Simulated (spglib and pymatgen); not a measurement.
Space group Immm (No. 71); a = 4.669 Å, b = 7.379 Å, c = 15.560 Å, α = β = γ = 90.00°

| atom | site | symmetry | x | y | z |
|---|---|---|---|---|---|
| Nd | 2d | mmm | 0.0000 | 0.5000 | 0.0000 |
| Nd | 4i | mm2 | 0.0000 | 0.0000 | 0.1302 |
| Ag | 8l | m.. | 0.0000 | 0.1944 | 0.3301 |
| Sn | 4j | mm2 | 0.0000 | 0.5000 | 0.2155 |
| Sn | 4h | m2m | 0.5000 | 0.1940 | 0.0000 |

All Nd atoms are moved by 0.15 Å along [100], the rest is kept.

### Question
Give the symmetry of the changed crystal and its independent sites.

### Answer
Orthorhombic, point group mm2 (order 4, from 8), Pearson symbol oI22. (No energy is implied.) Sites in one of the equivalent settings:

Space group Imm2 (No. 44); a = 7.379 Å, b = 15.560 Å, c = 4.669 Å, α = β = γ = 90.00°

| atom | site | symmetry | x | y | z |
|---|---|---|---|---|---|
| Nd | 2b | mm2 | 0.0000 | 0.5000 | 0.4679 |
| Nd | 4d | m.. | 0.0000 | 0.1302 | 0.9679 |
| Ag | 8e | 1 | 0.1944 | 0.3301 | 0.0000 |
| Sn | 4d | m.. | 0.5000 | 0.2155 | 0.0000 |
| Sn | 4c | .m. | 0.1940 | 0.0000 | 0.5000 |

Coordinates from mp-1102578 of the Materials Project (computed, not measured). Analysis: spglib and pymatgen, 0.01 Å.
